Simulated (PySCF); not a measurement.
Gas-phase reaction: 2 SnH2 + 2 Br2 → SnH4 + SnBr4

Method: PySCF energies plus ideal-gas RRHO corrections (1 bar). † marks an energy on the PBE0/def2-TZVP geometry and frequencies; other levels use their own. MP2 freezes the core. All species are closed-shell singlets. Sn: scalar-relativistic def2 core potential, no spin-orbit coupling. Br: all electrons, no relativistic terms. SnH2: computed as isolated molecules; such fragments, hydroxides, amides, oligomers or adducts are transient or little studied in the gas. MP2 isn't extrapolated to the basis-set limit.

PBE/def2-TZVP† gives ΔH°(298 K) = -664 kJ.

Task: What do ωB97M-V/def2-TZVP†, MP2/def2-SVP†, PBE0/def2-TZVP give?

Result: ωB97M-V/def2-TZVP†: -714 kJ; MP2/def2-SVP†: -788 kJ; PBE0/def2-TZVP: -707 kJ. For scale, ΔH°(298 K) is -664 kJ at this level, -714 kJ at ωB97M-V/def2-TZVP†, and runs from -788 to -378 kJ over the 17 levels computed.
